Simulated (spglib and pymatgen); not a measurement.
Simulated powder pattern, Cu Kα1, λ = 1.54056 Å (kinematic, ideal powder, no thermal factors, no anomalous dispersion; the 14 strongest lines at most, above 1 %, up to 2θ = 90°):

| 2θ (°) | I/Imax (%) |
|---|---|
| 25.54 | 18 |
| 29.57 | 21 |
| 32.29 | 12 |
| 36.43 | 19 |
| 38.72 | 40 |
| 42.31 | 100 |
| 44.35 | 12 |
| 45.02 | 8.7 |
| 50.08 | 28 |
| 61.38 | 9.2 |
| 65.55 | 10 |
| 77.38 | 15 |
| 78.81 | 11 |
| 83.07 | 12 |

**Question.** To which candidate does the pattern belong?
A. Sc3(Ni10B3)2, Fm-3m (No. 225), a = b = c = 10.6235 Å, α = β = γ = 90.00°
B. Sc9Ni5Ge8, Immm (No. 71), a = 3.9228 Å, b = 9.0735 Å, c = 20.9871 Å, α = β = γ = 90.00°
C. Sc6Al16Ni7, Fm-3m (No. 225), a = b = c = 12.0730 Å, α = β = γ = 90.00°
D. Sc6Al16Pd7, Fm-3m (No. 225), a = b = c = 12.4119 Å, α = β = γ = 90.00°

**Answer.** C, Sc6Al16Ni7, Fm-3m (No. 225), a = b = c = 12.0730 Å, α = β = γ = 90.00°

Other candidates: Sc6Al16Pd7, DFT-relaxed, Materials Project mp-1194261; Sc3(Ni10B3)2, DFT-relaxed, Materials Project mp-1194311; Sc9Ni5Ge8, DFT-relaxed, Materials Project mp-637866.

The structure is the DFT-relaxed one (GGA, GGA+U or r2SCAN) of Materials Project entry mp-1194264. Worked out with spglib and pymatgen to 0.01 Å.
